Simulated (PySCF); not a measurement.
Gas-phase reaction: 2 SO2 + 3 S2 → 4 S2O

Computed with PySCF (xtb for GFN2) and rigid-rotor harmonic-oscillator thermochemistry at 1 bar. The comparison is the NASA 1993 polynomial table, which mixes measured and estimated data. After a fit of one offset per element over all species, the range-separated, M06-2X, PBE0/def2-QZVP and CCSD(T)/def2-TZVPP enthalpies, where run, lie to one side of the table for S2O (+20 kJ/mol): a fault of the table's entry, another state or a shared error of the levels is possible; this was not checked at source. Open shells (unrestricted): S2 (multiplicity 3); the rest are closed-shell singlets. GFN2 has no spin-polarisation term. For this reaction the table lies outside the span of B3LYP, CCSD(T), M06-2X, MP2, PBE0, r2SCAN, ωB97M-V, ωB97X-V in their largest bases here; which side is off was not settled. The table's entry may be an old estimate for S2, S2O (not checked at source).

PBE0/def2-TZVP gives ΔH°(298 K) = 44.4 kJ.

What does GFN2-xTB give, and where does the table lie?

GFN2-xTB: -67.5 kJ. Table: -17.5 kJ.
